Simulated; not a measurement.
## 1T-GeClI bilayer (AA) in a perpendicular field

Aim: how the 1T-GeClI bilayer (AA) screens a field along its normal, and what the field does to its bands. A positive field points along +c.

Program: an electronic-structure code. Level of theory: plane-wave DFT, PBE-D3(BJ), built-in PAW, in the first sound run; inputs show where later runs differ. Results are calculated unless marked as measured.

## 1. The structure

The cell holds 6 atoms: 2 I, 2 Ge and 2 Cl. Its edges and angles: a = 3.684 Å, b = 3.684 Å, c = 46.602 Å, α = 90.0°, β = 90.0°, γ = 120.0°. Regions: layer 1: 1T-GeClI, 3 atoms (1 I, 1 Ge and 1 Cl); layer 2: 1T-GeClI, 3 atoms (1 I, 1 Ge and 1 Cl). Vacuum lies along c.

## 2. Relaxing the slab

The starting cell is a guess, so the in-plane lattice and the atoms are relaxed first, with the slab cut off from its images along the normal.

Input file input.yaml:

```yaml
crystal:
  lattice:
    - [3.68427, 0.0, 0.0]
    - [-1.842135, 3.1906714144, 0.0]
    - [0.0, 0.0, 46.6016002685]
  atoms:
    - { symbol: I, position: [0.6666666667, 0.3333333333, 0.4162947171] }
    - { symbol: Ge, position: [0.0, 0.0, 0.4464733576] }
    - { symbol: Cl, position: [0.3333333333, 0.6666666667, 0.4656664151] }
    - { symbol: I, position: [0.6666666667, 0.3333333333, 0.5343335849] }
    - { symbol: Ge, position: [0.0, 0.0, 0.5645122255] }
    - { symbol: Cl, position: [0.3333333333, 0.6666666667, 0.5837052829] }
  periodic: [true, true, false]
kpoints:
  mp_grid: { grid: [12, 12, 1] }
hamiltonian:
  xc: pbe
  dispersion: d3bj
scf:
  occupations: { method: fermi_dirac, width: 0.05 }
  convergence: { dr2_threshold: 1.0e-09 }
relax:
  f_tol: 0.004
  max_steps: 90
  cell: {}
output:
  write_potential: true
  write_density: true
  volumetric_format: npy
```

On the command line:

```console
$ dft run input.yaml --threads 4 --pin off --max-ram 6144MiB --backend cpu --events-out ev --progress --plain --runs-dir out
```

Numbers of over 12 decimals in the logs are rounded to 6 here.

Output:

```text
Warning: relax.cell: scf.convergence.dr2_threshold = 1e-9 eV is looser than the 1.89335983874e-10 eV advised for a relaxation that steers and ends on the stress (1e-10 eV for each atom of the cell: 6, times the square of relax.cell.stress_2d_tol = 0.05 N/m over 17.8 Å (the atoms' height at the walk's start and 5 Å past either face), 2.809e-2 GPa, over a crystal's default 0.05). What an SCF threshold leaves in a stress goes as its square root, and in the free energy as the threshold itself, and one threshold admits the most on a small cell: [figures from the program's tests cut] Set scf.convergence.dr2_threshold to 1.89335983874e-10 eV or tighter. [rest of the remark cut]
Engine: dft, x86_64-unknown-linux-gnu
Pseudopotentials: kind: paw
Pseudopotential: I, paw, valence charge 17, recommended cutoff 420 eV (normal), I.paw
Pseudopotential: Ge, paw, valence charge 14, recommended cutoff 420 eV (normal), Ge.paw
Pseudopotential: Cl, paw, valence charge 7, recommended cutoff 420 eV (normal), Cl.paw
Functional definition: PBE
  parameter kappa = 0.804
  parameter beta = 0.066725
  exchange = pbe_x(kappa = kappa, mu = beta*pi^2/3)
  correlation = pbe_c(beta = beta)
Crystal: 6 atoms, lattice volume = 547.816 Å³
Basis set: ecut = 420 eV, 10715 PW (Γ), exchange–correlation on 50×50×640 points (8 copies of the dense FFT grid, shifted against one another)
Bands: 46, of which v1, the nominal top of the filled ones, is band 38 counted from 1 (37 counted from 0)
Symmetry: 6 space group operations
Space group: P3m1 (ITA 156), of the structure as read, at distance tolerance 8.2e-5 Å
k-points: 19 of 144 (time reversal used)
Non-local potential: I, projectors of the file, l = 0: 2, l = 1: 2, l = 2: 2, l = 3: 2
Non-local potential: Ge, projectors of the file, l = 0: 2, l = 1: 2, l = 2: 3, l = 3: 1
Non-local potential: Cl, projectors of the file, l = 0: 2, l = 1: 2, l = 2: 2
PAW form: soft (Blöchl's): semilocal exchange-correlation on the pseudo side does not see the compensation charge
PAW one-centre angular grid: I, 590 points (default); XC on 64 Gauss nodes
PAW one-centre angular grid: Ge, 590 points (default); XC on 64 Gauss nodes
PAW one-centre angular grid: Cl, 110 points (default); XC on 64 Gauss nodes
Initial density: superposition of atomic densities (neutral atoms: chi_scale 0, normalization atom), corrected by the library's trained network
Initial wavefunctions: pseudopotential atomic-orbital guess
Functional: x = pbe(κ = 0.804, μ = 0.219515), c = pbe(β = 0.066725)
SCF iter   1: F=—  HF=-25772.946609 eV  |F-HF|=—  |Δ(HF+E_count)|=         —  Δρ=3.63e-3  dr2=8.66e-1  ethr=1.77e-3  ⟨swp⟩=18.0  Hψ=6440  notcnv=0  defer=10
preconditioner: auto → LDOS  [insulator: Δε(μ)=0.298 eV  Ē_g=10.647 eV  σ=0.050 eV  W_gap=0.61  n_scr=28 (ndim 8)  ℏωp=9.2 eV  f_vac=0.753  D(μ)=0.21/eV (n_scr^D=2)  ε∞_Penn≈1.7  β→1.0]
SCF iter   2: F=—  HF=-25773.488771 eV  |F-HF|=—  |Δ(HF+E_count)|=   5.42e-1  Δρ=1.02e-2  dr2=4.93e0  ethr=1.14e-3  ⟨swp⟩=7.5  Hψ=2526  notcnv=0  defer=38  recentre
preconditioner: auto → Resta (q_TF=auto, 1.963 Å⁻¹)  ε∞=1.7  [insulator: Δε(μ)=0.416 eV  Ē_g=11.413 eV  σ=0.050 eV  W_gap=0.97  n_scr=28 (ndim 8)  ℏωp=9.5 eV  f_vac=0.754  D(μ)=0.01/eV (n_scr^D=0)  ε∞_Penn≈1.7  vacuum switching on, ρ_ref=9.4e-3 e/Å³  β→0.5]
SCF iter   3: F=—  HF=-25772.853007 eV  |F-HF|=—  |Δ(HF+E_count)|=   6.36e-1  Δρ=1.22e-3  dr2=1.86e-2  ethr=1.14e-3  ⟨swp⟩=5.7  Hψ=2029  notcnv=0  defer=41
SCF iter   4: F=—  HF=-25772.859288 eV  |F-HF|=—  |Δ(HF+E_count)|=   6.28e-3  Δρ=8.17e-4  dr2=1.18e-2  ethr=2.44e-5  ⟨swp⟩=3.6  Hψ=1933  notcnv=0  defer=42
SCF iter   5: F=—  HF=-25772.858920 eV  |F-HF|=—  |Δ(HF+E_count)|=   3.68e-4  Δρ=4.83e-4  dr2=2.07e-3  ethr=1.55e-5  ⟨swp⟩=3.1  Hψ=1342  notcnv=0  defer=42
SCF iter   6: F=—  HF=-25772.859286 eV  |F-HF|=—  |Δ(HF+E_count)|=   3.66e-4  Δρ=1.51e-4  dr2=5.24e-4  ethr=2.73e-6  ⟨swp⟩=3.7  Hψ=1772  notcnv=0  defer=43
SCF iter   7: F=—  HF=-25772.859273 eV  |F-HF|=—  |Δ(HF+E_count)|=   1.33e-5  Δρ=5.65e-5  dr2=3.92e-5  ethr=6.89e-7  ⟨swp⟩=2.6  Hψ=1246  notcnv=0  defer=43
SCF iter   8: F=—  HF=-25772.859223 eV  |F-HF|=—  |Δ(HF+E_count)|=   5.00e-5  Δρ=1.79e-5  dr2=2.12e-6  ethr=5.16e-8  ⟨swp⟩=3.2  Hψ=1548  notcnv=0  defer=43
SCF iter   9: F=—  HF=-25772.859297 eV  |F-HF|=—  |Δ(HF+E_count)|=   7.40e-5  Δρ=4.58e-6  dr2=1.19e-7  ethr=2.79e-9  ⟨swp⟩=3.8  Hψ=2080  notcnv=0  defer=43
SCF iter  10: F=—  HF=-25772.859297 eV  |F-HF|=—  |Δ(HF+E_count)|=   4.87e-8  Δρ=1.57e-6  dr2=1.09e-8  ethr=1.56e-10  ⟨swp⟩=2.9  Hψ=1855  notcnv=0  defer=43
SCF iter  11: F=—  HF=-25772.859297 eV  |F-HF|=—  |Δ(HF+E_count)|=   1.54e-8  Δρ=4.50e-7  dr2=1.13e-9  ethr=1.44e-11  ⟨swp⟩=3.3  Hψ=1802  notcnv=0  defer=43
SCF iter  12: F=-25772.859297 eV  HF=-25772.859297 eV  |F-HF|=5.75e-10  |Δ(HF+E_count)|=   1.80e-9  Δρ=1.41e-7  dr2=6.43e-10  ethr=1.32e-12  ⟨swp⟩=11.7  Hψ=6159  notcnv=0
SCF 1 converged in 12 iterations: F = -25772.859297 eV  dr2 = 6.43e-10
  greatest PAW one-centre occupation: 0.999 electrons in one spin orbital (limit 2), on the I atom at site 3 (counted from 0), in its partial waves of l = 2
relax step   1: F+E_penalty+E_count = -25772.85929711 eV  Δ(F+E_penalty+E_count) = +0.000e0 eV  max|allowed force component| = 5.904e0 eV/Å  Δτ_max = 0.0000 Å  P = +42.999 N/m  Ω = 547.816 Å³  fix = [c, alpha, beta]  reactions: c +0.000 N/m  (12 SCF iters, accepted)
Crystal: 6 atoms, lattice volume = 563.995 Å³
Basis set: ecut = 420 eV, 11087 PW (Γ), exchange–correlation on 50×50×640 points (8 copies of the dense FFT grid, shifted against one another)
Initial density: handed on by an earlier stage of this run
Initial wavefunctions: those handed on with the density
iter 1 solved again at ethr=2.79e-4 eV; its pass at ethr=3.10e-3 eV (dr2=2.12e-1 eV) is discarded
SCF iter   1: F=—  HF=-25776.385326 eV  |F-HF|=—  |Δ(HF+E_count)|=         —  Δρ=4.17e-3  dr2=2.15e-1  ethr=2.79e-4  ⟨swp⟩=3.3  Hψ=5838  notcnv=0
preconditioner: auto → Resta (q_TF=auto, 1.954 Å⁻¹)  ε∞=1.7  [insulator: Δε(μ)=1.875 eV  Ē_g=10.995 eV  σ=0.050 eV  W_gap=1.00  n_scr=46 (ndim 8)  ℏωp=9.4 eV  f_vac=0.747  D(μ)=0.00/eV (n_scr^D=0)  ε∞_Penn≈1.7  vacuum switching on, ρ_ref=8.8e-3 e/Å³]
SCF iter   2: F=—  HF=-25776.399115 eV  |F-HF|=—  |Δ(HF+E_count)|=   1.38e-2  Δρ=2.93e-3  dr2=4.34e-1  ethr=2.79e-4  ⟨swp⟩=5.4  Hψ=2376  notcnv=0  defer=15
SCF iter   3: F=—  HF=-25776.354860 eV  |F-HF|=—  |Δ(HF+E_count)|=   4.43e-2  Δρ=1.83e-3  dr2=2.31e-2  ethr=2.79e-4  ⟨swp⟩=4.8  Hψ=1631  notcnv=0  defer=38
[...]
relax step   7: F+E_penalty+E_count = -25779.29964259 eV  Δ(F+E_penalty+E_count) = -5.832e-4 eV  max|allowed force component| = 2.160e-2 eV/Å  Δτ_max = 0.0182 Å  P = +0.025 N/m  Ω = 663.158 Å³  energy of the carried Pulay correction = -4.261e-3 eV  fix = [c, alpha, beta]  reactions: c +0.000 N/m  (9 SCF iters, accepted)
relax step   8: F+E_penalty+E_count = -25779.29967660 eV  Δ(F+E_penalty+E_count) = -3.401e-5 eV  max|allowed force component| = 1.121e-3 eV/Å  Δτ_max = 0.0029 Å  P = +0.002 N/m  Ω = 663.282 Å³  energy of the carried Pulay correction = -4.265e-3 eV  fix = [c, alpha, beta]  reactions: c +0.000 N/m  (8 SCF iters, accepted)
relax step   9: F+E_penalty+E_count = -25779.31153596 eV  Δ(F+E_penalty+E_count) = -1.186e-2 eV  max|allowed force component| = 1.200e-3 eV/Å  Δτ_max = 0.0000 Å  P = +0.245 N/m  Ω = 663.282 Å³  fix = [c, alpha, beta]  reactions: c +0.000 N/m  stress off target by 2.45e-1 N/m on what of the cell is left free  SCF on the basis re-selected at this cell (its energy is not comparable with the rows above)  (10 SCF iters)
relax step  10: F+E_penalty+E_count = -25779.31217944 eV  Δ(F+E_penalty+E_count) = -6.435e-4 eV  max|allowed force component| = 1.774e-3 eV/Å  Δτ_max = 0.0083 Å  P = +0.065 N/m  Ω = 666.705 Å³  energy of the carried Pulay correction = -8.350e-5 eV  fix = [c, alpha, beta]  reactions: c +0.000 N/m  (8 SCF iters, accepted)
relax step  11: F+E_penalty+E_count = -25779.31221941 eV  Δ(F+E_penalty+E_count) = -3.996e-5 eV  max|allowed force component| = 1.016e-3 eV/Å  Δτ_max = 0.0070 Å  P = +0.000 N/m  Ω = 668.138 Å³  energy of the carried Pulay correction = -1.198e-4 eV  fix = [c, alpha, beta]  reactions: c +0.000 N/m  (8 SCF iters, accepted)
iter 1 solved again at ethr=1.37e-6 eV; its pass at ethr=3.10e-3 eV (dr2=1.04e-3 eV) is discarded
SCF iter   1: F=—  HF=-25779.297287 eV  |F-HF|=—  |Δ(HF+E_count)|=         —  Δρ=1.81e-4  dr2=5.07e-6  ethr=1.37e-6  ⟨swp⟩=4.9  Hψ=8466  notcnv=0
preconditioner: auto → Resta (q_TF=auto, 1.899 Å⁻¹)  ε∞=1.8  [insulator: Δε(μ)=1.952 eV  Ē_g=9.416 eV  σ=0.050 eV  W_gap=1.00  n_scr=82 (ndim 8)  ℏωp=8.6 eV  f_vac=0.720  D(μ)=0.00/eV (n_scr^D=0)  ε∞_Penn≈1.8  vacuum switching on, ρ_ref=6.4e-3 e/Å³]
SCF iter   2: F=—  HF=-25779.306838 eV  |F-HF|=—  |Δ(HF+E_count)|=   9.55e-3  Δρ=9.09e-5  dr2=1.81e-6  ethr=6.67e-9  ⟨swp⟩=3.4  Hψ=2023  notcnv=0
SCF iter   3: F=—  HF=-25779.311264 eV  |F-HF|=—  |Δ(HF+E_count)|=   4.43e-3  Δρ=3.03e-5  dr2=2.93e-6  ethr=2.39e-9  ⟨swp⟩=3.1  Hψ=1492  notcnv=0
SCF iter   4: F=—  HF=-25779.312236 eV  |F-HF|=—  |Δ(HF+E_count)|=   9.72e-4  Δρ=5.82e-6  dr2=1.35e-7  ethr=2.39e-9  ⟨swp⟩=2.2  Hψ=1214  notcnv=0  defer=1
SCF iter   5: F=—  HF=-25779.312324 eV  |F-HF|=—  |Δ(HF+E_count)|=   8.78e-5  Δρ=1.16e-6  dr2=4.83e-9  ethr=1.78e-10  ⟨swp⟩=3.3  Hψ=1418  notcnv=0  defer=1
SCF iter   6: F=—  HF=-25779.312332 eV  |F-HF|=—  |Δ(HF+E_count)|=   8.52e-6  Δρ=3.52e-7  dr2=3.85e-9  ethr=1.32e-12  ⟨swp⟩=20.1  Hψ=6940  notcnv=0
SCF iter   7: F=—  HF=-25779.312333 eV  |F-HF|=—  |Δ(HF+E_count)|=   5.26e-7  Δρ=2.00e-7  dr2=1.21e-9  ethr=5.07e-12  ⟨swp⟩=2.0  Hψ=1015  notcnv=0
iter 8 met the thresholds in force, and the SCF goes on: an eigenvalue changes by 6.47 meV, over its tolerance of 1.08 meV (output.eigenvalues, Limitations)
SCF iter   8: F=-25779.312333 eV  HF=-25779.312333 eV  |F-HF|=6.63e-8  |Δ(HF+E_count)|=   1.06e-7  Δρ=9.32e-8  dr2=1.92e-10  ethr=1.32e-12  ⟨swp⟩=11.5  Hψ=4630  notcnv=0
SCF iter   9: F=-25779.312333 eV  HF=-25779.312333 eV  |F-HF|=9.29e-9  |Δ(HF+E_count)|=   5.71e-8  Δρ=3.28e-8  dr2=2.10e-11  ethr=1.00e-12  ⟨swp⟩=8.2  Hψ=4601  notcnv=0
SCF 12 converged in 9 iterations: F = -25779.312333 eV  dr2 = 2.10e-11
relax step  12: F+E_penalty+E_count = -25779.31233289 eV  Δ(F+E_penalty+E_count) = -1.135e-4 eV  max|allowed force component| = 1.023e-3 eV/Å  Δτ_max = 0.0000 Å  P = -0.002 N/m  Ω = 668.138 Å³  fix = [c, alpha, beta]  reactions: c -0.000 N/m  stress off target by 1.66e-3 N/m on what of the cell is left free  SCF on the basis re-selected at this cell (its energy is not comparable with the rows above)  (9 SCF iters)
basis re-selected at this cell: Δ(F+E_penalty+E_count) = -1.135e-4 eV, ΔP = -0.002 N/m vs the last step (what re-selecting the basis moved, of the pressure what is left beyond the Pulay correction that the steps carried, after the strain that the cell walked since its last selection, with what the two solves' SCF thresholds leave and, on support functions, any second-order correction that the steps lacked; it is no m [...]
WARN: The output density's exchange-correlation potential varies sharply where the density is thin. Do not read a vacuum level from v_tot or v_xc, or from such a field of the output density. On a cell that repeats whose density bears no net charge and no dipole along the vacuum's axis use v_es (v_loc + v_h of the components); under efield.dipole_correction with no amplitude use v_es + v_field, which holds any externa [...]
SCF converged after 9 iterations
an eigenvalue changed by more than its tolerance at an iteration that met the thresholds in force, so the SCF went on 1 time: the last check found none over its tolerance
Free energy (F): -25779.312333 eV
Harris-Foulkes:  -25779.312333 eV  (|F-HF|=9.29e-9)
Internal energy: -25779.312333 eV  (E = F + TS)
E sigma→0 (E₀):  -25779.312333 eV
Fermi energy:    -5.074528 eV
--- Per-component energies (eV) ---
  E_band       = -2022.741811
  E_kinetic    = 914.293057
  E_local      = -289853.325301  (includes V_loc(G=0)·N_el)
  E_nonlocal   = 698.443732
  E_hartree    = 144133.601180
  E_xc         = -619.341172
  E_vxc        = -626.691713  (∫ρ·V_xc dr)
  E_paw        = -14974.391594  (= ΣΔE_a)
  E_vpaw       = -1422.663934  (= ΣTr[D̂ρ^β])
  E_aug_tail   = 0.000730  (compensation charges beyond the density's cutoff)
  E_ewald      = 133922.709746
  E_disp       = -1.302711  (pairwise vdW)
  E_smearing   = -0.000000  (= −TS)
  E_closure    = 0.000000  (closes the sum)
  Σ components = -25779.312333   (vs F -25779.312333, Δ=0.00e0)
--- Forces (eV/Å), atoms counted from 1 ---
  atom   1  I      0.00000000    -0.00000000     0.00011824
  atom   2  Ge     0.00000000    -0.00000000     0.00030663
  atom   3  Cl     0.00000000     0.00000000     0.00023622
  atom   4  I      0.00000000    -0.00000000     0.00024724
  atom   5  Ge    -0.00000000    -0.00000000    -0.00102307
  atom   6  Cl     0.00000000     0.00000000     0.00011501
  max |Σ_I F_I| component: 2.79e-7 eV/Å
--- 2D stress c σ (N/m, compression-positive) ---
       -0.001659       0.000000       0.000000
       -0.000000      -0.001659       0.000000
        0.000000       0.000000      -0.000000
  P = ½ c Tr σ = -0.0017 N/m
--- Band table (eV; the first three rows and the last of 19) ---
  k-point 0: bands = [... 34 lower, -7.1222, -6.5142, -6.4635, -6.4635, -4.1809, -3.4712, -3.3292, -3.3292, ... 4 higher]
  k-point 1: bands = [... 34 lower, -7.1145, -6.7976, -6.5134, -6.3000, -3.9572, -3.3485, -3.2442, -3.2429, ... 4 higher]
  k-point 2: bands = [... 34 lower, -7.3024, -6.8432, -6.6401, -6.1708, -3.8429, -3.1531, -3.0312, -2.9470, ... 4 higher]
  k-point 18: bands = [... 34 lower, -7.6820, -7.3821, -6.9449, -6.2316, -3.0015, -2.3187, -2.2609, -2.2014, ... 4 higher]
  ° read free of the cell's end (the report's vacuum.weakly_bound_levels)
--- Relaxed structure (10 steps of the walk, 10 accepted, 2 SCFs on fresh bases) ---
  F+E_penalty+E_count = -25779.31233289 eV   max|allowed force component| = 1.023e-3 eV/Å   (the final SCF, on the basis selected at the relaxed cell)
  cell:  # Å, volume = 668.1377 Å³
    - [4.068809, 0, 0]
    - [-2.034404, 3.523692, 0]
    - [0, 0, 46.6016002685]
  atoms:
    - { symbol: I, position: [0.666667, 0.333333, 0.397402] }
    - { symbol: Ge, position: [0, 0, 0.436978] }
    - { symbol: Cl, position: [0.333333, 0.666667, 0.465913] }
    - { symbol: I, position: [0.666667, 0.333333, 0.534147] }
    - { symbol: Ge, position: [0, 0, 0.573719] }
    - { symbol: Cl, position: [0.333333, 0.666667, 0.602827] }
```

It took 1.7 min on 4 threads of Intel Xeon Platinum 8559C (Emerald Rapids), shared host; peak memory 1.4 GiB; 6.5 min of CPU time.

Step by step:

```
step  energy less that of the first step (eV)  largest force component (eV/Å)  volume (Å³)
   1                                   0.0000                          5.9043       547.82
   2                                  -3.4943                          3.1641       564.00
   3                                  -5.3535                          1.7341       593.57
   4                                  -6.1446                          0.6601       623.69
   5                                  -6.4070                          0.2346       683.51
   6                                  -6.4398                          0.0936       663.02
   7                                  -6.4403                          0.0216       663.16
   8                                  -6.4404                          0.0011       663.28
  9*                                  -6.4522                          0.0012       663.28
  10                                  -6.4529                          0.0018       666.71
  11                                  -6.4529                          0.0010       668.14
 12*                                  -6.4530                          0.0010       668.14
```

Relaxation steps marked * repeat the geometry before them on a plane-wave basis chosen anew for their cell, so energy and pressure can jump there.

The run keeps the 6 symmetry operations that it works with, so distortions that break them were not tested.

| cell as run | before | after | change |
| --- | --- | --- | --- |
| a (Å) | 3.684 | 4.069 | +10.4 % |
| b (Å) | 3.684 | 4.069 | +10.4 % |

The atoms that moved most (Å, along periodic axes as changes of fractional coordinates times the final cell, across vacuum about the mean position):

```
atom     dx     dy      dz  length
 Cl6  0.000  0.000   0.891   0.891
  I1  0.000  0.000  -0.880   0.880
 Ge2  0.000  0.000  -0.443   0.443
 Ge5  0.000  0.000   0.429   0.429
 Cl3  0.000  0.000   0.011   0.011
  I4  0.000  0.000  -0.009   0.009
```

Final coordinates:

```cif
data_structure
_symmetry_space_group_name_H-M 'P 1'
_symmetry_Int_Tables_number 1
_cell_length_a 4.0688
_cell_length_b 4.0688
_cell_length_c 46.6016
_cell_angle_alpha 90.000
_cell_angle_beta 90.000
_cell_angle_gamma 120.000
_cell_volume 668.14
loop_
_atom_site_label
_atom_site_type_symbol
_atom_site_fract_x
_atom_site_fract_y
_atom_site_fract_z
_atom_site_occupancy
I1 I 0.66667 0.33333 0.39740 1
Ge2 Ge 0.00000 0.00000 0.43698 1
Cl3 Cl 0.33333 0.66667 0.46591 1
I4 I 0.66667 0.33333 0.53415 1
Ge5 Ge 0.00000 0.00000 0.57372 1
Cl6 Cl 0.33333 0.66667 0.60283 1
```

This step gave:

```
gap on the k-mesh : 1.952 eV
```

The lattice constant a goes from 3.684 to 4.069 Å.

[end of part 1 of 3]

[Logs are printed without paths, hosts, clocks, repeated set-up lines and the standing remarks that a program may print on its own settings, such as how far it seeks lower states.]

[Hosts, paths, dates, database ids (printed as entryN), source tags and the programs' standing remarks are cut or masked in the printed files.]

[Maps of the electrostatic potential energy from the program leave out the sawtooth potential of an applied field or a dipole correction, so their vacuum need not be flat; planar profiles and work functions include it.]
